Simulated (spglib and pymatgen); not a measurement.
```xyz
7
Lattice="5.7562 0.0000 0.0000 0.0000 5.7562 0.0000 0.0000 0.0000 5.7562" Properties=species:S:1:pos:R:3 pbc="T T T"
Ca     2.8781     0.0000     0.0000
Ca     0.0000     2.8781     0.0000
Ca     0.0000     0.0000     2.8781
As     0.0000     0.0000     0.0000
Cl     2.8781     0.0000     2.8781
Cl     0.0000     2.8781     2.8781
Cl     2.8781     2.8781     0.0000
```

Reduce this cell to its standard setting and name the space group.

Cubic, point group m-3m, Pearson symbol cP7; the primitive cell holds 7 atoms. Sites, in one of the equivalent choices of origin:

Space group Pm-3m (No. 221); a = 5.756 Å, b = 5.756 Å, c = 5.756 Å, α = 90.00°, β = 90.00°, γ = 90.00°

```csv
atom,site,symmetry,x,y,z
Ca,3d,4/mm.m,0.0000,0.0000,0.5000
As,1a,m-3m,0.0000,0.0000,0.0000
Cl,3c,4/mm.m,0.0000,0.5000,0.5000
```

Coordinates from mp-28069 of the Materials Project (computed, not measured). By spglib and pymatgen, symprec 0.01 Å.
